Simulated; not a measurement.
Input and output of a self-consistent single point for Li2Se (P1, 3 atoms in the cell) (unnamed code).

Level of theory: PBE with spin-orbit coupling (plane waves, PAW; the unnamed code).

```yaml
crystal:
  lattice:
    - [0.00000, 3.00000, 3.00000]
    - [3.00000, 0.00000, 3.00000]
    - [3.00000, 3.00000, 0.00000]
  atoms:
    - { symbol: Li, position: [0.25489, 0.25246, 0.24099] }
    - { symbol: Li, position: [0.74785, 0.73969, 0.75816] }
    - { symbol: Se, position: [0.99726, 0.00785, 0.00085] }
```

Reference input (self-consistent single point, DFT, PBE, plane waves, default PAW files): kpoints.mp_grid.grid = 5 5 5; hamiltonian.xc = pbe; hamiltonian.pseudopotentials = {kind: paw} (the program's default PAW files); scf.occupations.method = fermi_dirac; scf.occupations.width = 0.02 eV. This run's input differs from it in these lines:

Input for the unnamed code:
```diff
@@ -15,2 +15,5 @@
   pseudopotentials: { kind: paw }
+magnetization:
+  noncollinear: true
+  spin_orbit: true
 scf:
```

The program printed (abridged):

```
SCF iter   1: F=—  HF=-5882.468870 eV  |F-HF|=—  |Δ(HF+E_count)|=         —  Δρ=3.00e-2  dr2=3.09e-1  dr2_m=0.00e0 (ungated)  ethr=3.10e-3  |M|=0.00e0 ∫|m|=0.00e0 μB  |m|>n=0.0e0 m-floor=0.0e0 τ_xc=0.0e0  β_m=0.30  ⟨swp⟩=8.2  Hψ=12475  notcnv=0
all-band conjugate gradients solve this SCF's bands
preconditioner: auto → none
   [... lines left out ...]
SCF iter   6: F=—  HF=-5882.418359 eV  |F-HF|=—  |Δ(HF+E_count)|=   3.24e-6  Δρ=2.09e-5  dr2=3.64e-7  dr2_m=0.00e0 (ungated)  ethr=2.65e-8  |M|=0.00e0 ∫|m|=0.00e0 μB  |m|>n=0.0e0 m-floor=0.0e0 τ_xc=0.0e0  β_m=0.68  ⟨swp⟩=3.0  Hψ=2862  notcnv=0  defer=162
SCF iter   7: F=-5882.418359 eV  HF=-5882.418359 eV  |F-HF|=1.09e-8  |Δ(HF+E_count)|=   2.14e-7  Δρ=5.09e-6  dr2=1.64e-8  dr2_m=0.00e0 (ungated)  ethr=4.55e-10  |M|=0.00e0 ∫|m|=0.00e0 μB  |m|>n=0.0e0 m-floor=0.0e0 τ_xc=0.0e0  ⟨swp⟩=8.7  Hψ=8135  notcnv=0
SCF 1 converged in 7 iterations: F = -5882.418359 eV  dr2 = 1.64e-8
Magnetization: |M| = 0.0000 μB,  M = (+0.0000, +0.0000, +0.0000) μB
Absolute magnetization: 0.0000 μB (∫|m|)
  site 0: m = (+0.0000, +0.0000, +0.0000) μB, |m| = 0.0000 μB  (R = 1.06 Å)
  site 1: m = (+0.0000, +0.0000, +0.0000) μB, |m| = 0.0000 μB  (R = 1.05 Å)
  site 2: m = (+0.0000, +0.0000, +0.0000) μB, |m| = 0.0000 μB  (R = 1.05 Å)
Free energy (F): -5882.418359 eV
Internal energy: -5882.418359 eV  (E = F + TS)
E sigma→0 (E₀):  -5882.418359 eV
Fermi energy:    5.106882 eV
--- Forces (eV/Å), atoms counted from 1 ---
  atom   1  Li     0.08226325     0.02918590    -0.04877800
  atom   2  Li     0.05134082    -0.06849329     0.12933658
  atom   3  Se    -0.13351858     0.03927844    -0.08049609
--- Stress (GPa, compression-positive) ---
        0.157004      -0.209761       0.132016
       -0.209761       0.179942       0.029420
        0.132016       0.029420       0.190252
  P = ⅓ Tr σ = 0.1757 GPa (1.757 kbar)
  The stress holds the Pulay correction. Without it, at fixed plane waves, as pw.x and ABINIT print it: P = 0.1722 GPa
```

The run converged in 7 iterations. Against the reference run the pressure hardly changes (0.17 to 0.18 GPa), the largest force stays at 0.161 eV/Å and the gap on the mesh goes from 3.180 to 3.076 eV.

The starting cell has typed, rounded lattice constants, without a prior relaxation at this level. Its atoms were displaced at random from the sites of space group no. 225. The unnamed code's pressure includes its estimate of the finite-basis (Pulay) stress.
